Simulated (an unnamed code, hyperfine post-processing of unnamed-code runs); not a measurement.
# Fermi-contact shifts in LiVP2HO8, part 2 of 2

Wanted: contact shifts and dipolar anisotropies of 7Li, 31P and 1H in paramagnetic LiVP2HO8 at 340 K.

DFT, PBEsol+U, plane-wave PAW, default files, collinear spin, scalar-relativistic.

So far. Step 2 (All moments parallel): Spin density in the bc plane at fractional x = 0.375, with atoms of P and O and Li within 0.2 Å of it.

## (3) Spin flips

Above the ordering point the moments are not free: their couplings set the Weiss constant, which scales every shift. Reversing one ion measures these couplings, and shows at once how much of each shift that ion sends.

input.yaml reads:

```yaml
crystal:
  lattice:
    - [4.8667694259, 0.0, 0.0]
    - [1.9580109376, 7.2384913419, 0.0]
    - [0.0053487141, 0.0058489313, 8.0195480987]
  atoms:
    - { symbol: V, position: [0.9905672006, 0.5049151757, 0.0083030365], spin: -0.8 }
    - { symbol: V, position: [0.4904092698, 0.0048115702, 0.4945943107], spin: 0.8 }
    - { symbol: P, position: [0.8750739907, 0.2644420122, 0.6570510024] }
    - { symbol: P, position: [0.6248236981, 0.2404589523, 0.1563113758] }
    - { symbol: P, position: [0.3752237776, 0.7644418418, 0.8458829335] }
    - { symbol: P, position: [0.1249773665, 0.7404924795, 0.3465412581] }
    - { symbol: O, position: [0.8487783945, 0.8391295096, 0.4450529897] }
    - { symbol: O, position: [0.9870026985, 0.3087815592, 0.8286218856] }
    - { symbol: O, position: [0.8162971258, 0.3730905414, 0.1694054026] }
    - { symbol: O, position: [0.7467767222, 0.4414602401, 0.562391504] }
    - { symbol: O, position: [0.650673137, 0.6452425195, 0.9398218076] }
    - { symbol: O, position: [0.4874288284, 0.8085495511, 0.6741912933] }
    - { symbol: O, position: [0.7515463741, 0.0681333995, 0.0452611383] }
    - { symbol: O, position: [0.6723346903, 0.1362537282, 0.6725509274] }
    - { symbol: O, position: [0.3163088508, 0.8732811272, 0.3334230787] }
    - { symbol: O, position: [0.246811796, 0.9414865004, 0.9402398798] }
    - { symbol: O, position: [0.5519261731, 0.1791990539, 0.3288647674] }
    - { symbol: O, position: [0.3489527252, 0.3389210536, 0.0574778488] }
    - { symbol: O, position: [0.2514409334, 0.5684306804, 0.4581353419] }
    - { symbol: O, position: [0.1724446536, 0.6363085975, 0.8304703723] }
    - { symbol: O, position: [0.0529003262, 0.678867752, 0.1740944011] }
    - { symbol: O, position: [0.1507454489, 0.1451376792, 0.5632972799] }
    - { symbol: Li, position: [0.9061559564, 0.6408488531, 0.6306041544] }
    - { symbol: Li, position: [0.4060661365, 0.1409864043, 0.8722226403] }
    - { symbol: H, position: [0.9671832774, 0.0162770697, 0.0090913266] }
    - { symbol: H, position: [0.4673354482, 0.5161901484, 0.4939460431] }
magnetization:
  spin_polarized: true
kpoints:
  mp_grid: { grid: [5, 4, 3] }
scf:
  lower_state_search: "off"
  occupations: { method: fermi_dirac, width: 0.02 }
hamiltonian:
  xc: pbesol
  hubbard: [{ species: V, l: d, u_eff: 3.25 }]
output:
  efg:
    contact_densities: true
    quadrupole_moments_barn: { V: -0.052, O: -0.02558, Li: -0.0401, H: 0.00285783 }
  forces: false
```

Started as:

```sh
dft run input.yaml --threads 4 --pin off --max-ram 16384MiB --backend cpu --events-out ev --progress --plain --runs-dir out
```

Output:

```text
[a pick of lines, long numbers rounded; other set-up, energy and force rows are left out]
[...]
atom   1  V  V_zz =    +4.450086   η = 0.3056   by run symmetry: allowed   C_q = -5.5953 MHz
[...]
atom   2  V  V_zz =    +4.421529   η = 0.2640   by run symmetry: allowed   C_q = -5.5594 MHz
[...]
atom   3  P  V_zz =    +3.628248   η = 0.4942   by run symmetry: allowed
[...]
atom   4  P  V_zz =    -2.365364   η = 0.5222   by run symmetry: allowed
[...]
atom   5  P  V_zz =    +3.621665   η = 0.4994   by run symmetry: allowed
[...]
atom   6  P  V_zz =    -2.370788   η = 0.5251   by run symmetry: allowed
[...]
atom   7  O  V_zz =   +10.040393   η = 0.0771   by run symmetry: allowed   C_q = -6.2102 MHz
[...]
atom   8  O  V_zz =   +10.648432   η = 0.2232   by run symmetry: allowed   C_q = -6.5863 MHz
[...]
atom   9  O  V_zz =    +9.895904   η = 0.1086   by run symmetry: allowed   C_q = -6.1208 MHz
[...]
atom  12  O  V_zz =   +10.629562   η = 0.2262   by run symmetry: allowed   C_q = -6.5746 MHz
[...]
atom  13  O  V_zz =   +11.599453   η = 0.5968   by run symmetry: allowed   C_q = -7.1745 MHz
[...]
atom  14  O  V_zz =    +9.685467   η = 0.4408   by run symmetry: allowed   C_q = -5.9907 MHz
[...]
atom  19  O  V_zz =   +11.593173   η = 0.5993   by run symmetry: allowed   C_q = -7.1706 MHz
[...]
atom  20  O  V_zz =    +9.676491   η = 0.4395   by run symmetry: allowed   C_q = -5.9851 MHz
[...]
atom  21  O  V_zz =   +11.043544   η = 0.1943   by run symmetry: allowed   C_q = -6.8307 MHz
[...]
atom  22  O  V_zz =    +9.251149   η = 0.1429   by run symmetry: allowed   C_q = -5.7220 MHz
[...]
atom  23  Li V_zz =    +0.130578   η = 0.9295   by run symmetry: allowed   C_q = -0.1266 MHz
[...]
atom  24  Li V_zz =    +0.129428   η = 0.9494   by run symmetry: allowed   C_q = -0.1255 MHz
[...]
atom  25  H  V_zz =    +1.643994   η = 0.1287   by run symmetry: allowed   C_q = +0.1136 MHz
[...]
atom  26  H  V_zz =    +1.630394   η = 0.1294   by run symmetry: allowed   C_q = +0.1127 MHz
[...]
Occupation matrices written to <dir>
```

Elapsed: 86 s, on 4 threads of Intel Xeon Platinum 8488C (Sapphire Rapids), shared host; peak memory 2 GiB; 5.5 min of CPU time.

The parallel state has -18151.8827 eV at zero smearing. Each flip reverses one ion with all its periodic images. It gives an energy and, by half the change of the contact field, the share of that set of ions in each shift at 340 K (ppm; atoms of one site can get unlike shares):

```tsv
atom reversed	energy (eV)	change (meV)	Li	P(1)	P(2)	P(3)	H	O(1)	O(2)
V1	-18151.8784	4.3	-4.6 / -1.9	-97	564 / 1340	1170	-4.5 / 16	159	-1110 / -77
V2	-18151.8784	4.3	-4.6 / -1.9	1150	570 / 1340	-96	-4.5 / 16	-1400	-1110 / -77
```

In mean-field theory Θ = ΔE (S + 1) / (6 S k_B), as a plain mean over the flips, not weighted by how often each ion occurs: Θ = 25 K. Couplings between an ion and its own images are missing, and in this cell images lie no farther than 1.2 times the shortest distance between magnetic ions, so couplings that may matter are lost and this Θ is not relied on. Θ = 0 is used for the shifts.

## (4) Other levels of theory

Spin transfer to the ligands hangs on how far the functional delocalises the open shell, so other levels show how much the fields depend on it.

Contact fields (T) with all moments parallel; times on 4 threads of Intel Xeon Platinum 8488C (Sapphire Rapids), shared host.

```tsv
level	moment (μB)	time	Li	P(1)	P(2)	P(3)	H	O(1)
PBEsol +U V 3.25 eV	2.00	87 s	-0.00329	0.532	0.968	0.542	0.00598	-0.630
PBEsol +U V 4 eV	2.00	78 s	-0.00363	0.507	0.899	0.517	0.00549	-0.689
LDA +U V 4 eV	2.00	69 s	-0.00241	0.460	0.844	0.470	0.00536	-0.691
```

## (5) Shifts at temperature

The shift is δ = B · g μB (S + 1) / (3 k_B (T − Θ)) with g = 2; at 340 K and Θ = 0 K one tesla gives 1976 ppm. The anisotropy is a sum over point dipoles on the V ions, scaled alike; on atoms bound to V, spin in their own p shell adds an anisotropy that this leaves out.

```tsv
site	nucleus	δ_iso (ppm)	with the calculated Θ	reduced anisotropy (ppm)	asymmetry
Li	7Li	-6.5	-7.0	136	0.35
P(1)	31P	1050	1130	-110	0.80
P(2)	31P	1910	2060	-116	0.89
P(3)	31P	1070	1160	-111	0.80
H	1H	12	13	70	0.51
O(1)	17O	-1250	-1340	513	0.12
O(2)	17O	-1190	-1280	434	0.12
O(3)	17O	-171	-184	487	0.15
O(4)	17O	167	180	-41	0.91
O(5)	17O	-2020	-2170	616	0.10
O(6)	17O	268	289	44	0.88
O(7)	17O	71	76	409	0.17
O(8)	17O	168	182	-41	0.90
O(9)	17O	-989	-1070	508	0.13
O(10)	17O	-1240	-1340	513	0.12
O(11)	17O	85	92	411	0.17
O(12)	17O	-1000	-1080	507	0.13
```

The reduced anisotropy is δ_zz − δ_iso, with zz the principal value farthest from δ_iso. The Weiss constant adds its own doubt: exchange couplings from semilocal functionals with a U can miss even their sign, and a Θ lower by 100 K would lower every shift by 23 %.

17O MAS at 11.7 T (67.6 MHz), 60 kHz, 340 K; contact and dipolar shift alone, no orbital or quadrupolar part; lines under 1.5 % of the strongest are left out. NMR lines, with heights relative to the strongest:

```tsv
position (ppm)	label	intensity
-2904.6	O(5) -1	3.4
-2073.9	O(2) -1	1.7
-2016.5	O(5) centre	93
-1245.0	O(1) centre	48
-1239.0	O(10) centre	48
-1185.8	O(2) centre	97
-1128.4	O(5) +1	2.8
-1059.2	O(3) -1	2.1
-1002.2	O(12) centre	48
-988.9	O(9) centre	48
-171.0	O(3) centre	96
70.5	O(7) centre	48
85.2	O(11) centre	48
166.8	O(4) centre	50
168.4	O(8) centre	50
267.6	O(6) centre	100
717.1	O(3) +1	1.8
```

## (6) Summary of results

```json
{"spin of V": "0.50", "Weiss constant, mean field (rough, not used)": "25 K", "7Li contact shift at 340 K, Θ = 0 K": "-6.5 ppm", "31P contact shift at 340 K, Θ = 0 K": "1050, 1910, 1070 ppm", "1H contact shift at 340 K, Θ = 0 K": "12 ppm"}
```

What this shows: At 340 K the V moments shift 7Li on Li by -6.5 ppm, 31P on P(1) by 1050 ppm, 31P on P(2) by 1910 ppm, 31P on P(3) by 1070 ppm, 1H on H by 12 ppm and 17O on O(1) by -1250 ppm, scaled with a pure Curie law. No measured Weiss constant is at hand, and the one from single flips is too rough to scale with, so the shifts are given for a pure Curie law; each 30 K of Θ would move them by about 9 %. The calculated Θ of 25 K would multiply them by 1.08. Over the levels shown that keep the moment, the field at Li runs from -0.00363 T (PBEsol +U V 4 eV) to -0.00241 T (LDA +U V 4 eV). 1 further run of this session (trial settings, or flips that did not finish) is not shown. The shift of Li is negative: the spin density at the nucleus is opposite to the V moments, the mark of spin polarisation outweighing delocalisation. All this holds only well above the ordering temperature and the strongest exchange, neither of which is computed. The orbital (chemical) shift and the pseudocontact shift from g anisotropy are not included. The moment is taken as spin only; V in this state can carry an orbital part, which tends to lower the real effective moment. For anions bound to the magnetic ion the point-dipole anisotropy lacks the spin in their own p orbitals, and their lines are broad and relax fast. On O(1), O(3), O(4), O(5), O(7) and O(8) and others total and valence fields differ by over a quarter of the total (by up to 3.4 times the total); that core part hangs on the functional and on the program's treatment of the cores, and where it exceeds the total neither size nor sign of the shift is settled. The dipole sum is for a spherical crystallite; bulk susceptibility, which broadens real lines, and quadrupolar couplings are left out.

[Logs are printed without paths, hosts, clocks, repeated set-up lines and the standing remarks that a program may print on its own settings, such as how far it seeks lower states.]

[Hosts, paths, dates, database ids (printed as entryN), source tags and the programs' standing remarks are cut or masked in the printed files.]
